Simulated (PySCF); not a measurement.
Gas-phase reaction: 5 Al(CH₃)₃ + H₂ → 5 AlH(CH₃)₂ + CH₃C(CH₃)₂CH₃

Computed with PySCF and rigid-rotor harmonic-oscillator thermochemistry at 1 bar. † marks an energy on the PBE0/def2-TZVP geometry and frequencies; other levels use their own. 6-31G* has spherical d functions here. All species are closed-shell singlets. Methyl groups turn as free rotors in Al(CH₃)₃, AlH(CH₃)₂. AlH(CH₃)₂: computed as isolated molecules; such fragments, hydroxides, amides, oligomers or adducts are transient or little studied in the gas. The harmonic model lacks anharmonicity and excited electronic states, which grow with temperature; levels with a mode under 35 cm⁻¹ are left out. Internal rotation in CH₃C(CH₃)₂CH₃ is treated as a harmonic vibration of one conformer, which makes the entropy rough.

```json
[
 {"level": "HF/6-31G*", "ΔE electronic, kJ": "54", "ΔH°(298 K), kJ": "62", "ΔS°(298 K), J/K": "-10", "ΔG°(1800 K), kJ": "95"},
 {"level": "HF/def2-TZVP†", "ΔE electronic, kJ": "90", "ΔH°(298 K), kJ": "94", "ΔS°(298 K), J/K": "-10", "ΔG°(1800 K), kJ": "124"},
 {"level": "PBE/def2-SVP", "ΔE electronic, kJ": "119", "ΔH°(298 K), kJ": "123", "ΔS°(298 K), J/K": "-13", "ΔG°(1800 K), kJ": "157"},
 {"level": "PBE/def2-TZVP†", "ΔE electronic, kJ": "155", "ΔH°(298 K), kJ": "160", "ΔS°(298 K), J/K": "-10", "ΔG°(1800 K), kJ": "190"},
 {"level": "PBE0/def2-SVP†", "ΔE electronic, kJ": "112", "ΔH°(298 K), kJ": "116", "ΔS°(298 K), J/K": "-10", "ΔG°(1800 K), kJ": "146"},
 {"level": "PBE0/def2-TZVP", "ΔE electronic, kJ": "143", "ΔH°(298 K), kJ": "147", "ΔS°(298 K), J/K": "-10", "ΔG°(1800 K), kJ": "177"},
 {"level": "r2SCAN/def2-TZVP†", "ΔE electronic, kJ": "160", "ΔH°(298 K), kJ": "164", "ΔS°(298 K), J/K": "-10", "ΔG°(1800 K), kJ": "194"},
 {"level": "ωB97X-V/def2-TZVP†", "ΔE electronic, kJ": "125", "ΔH°(298 K), kJ": "130", "ΔS°(298 K), J/K": "-10", "ΔG°(1800 K), kJ": "160"}
]
```
ΔH° is lowest at HF/6-31G* and highest at r2SCAN/def2-TZVP†. No reference value is set beside these.
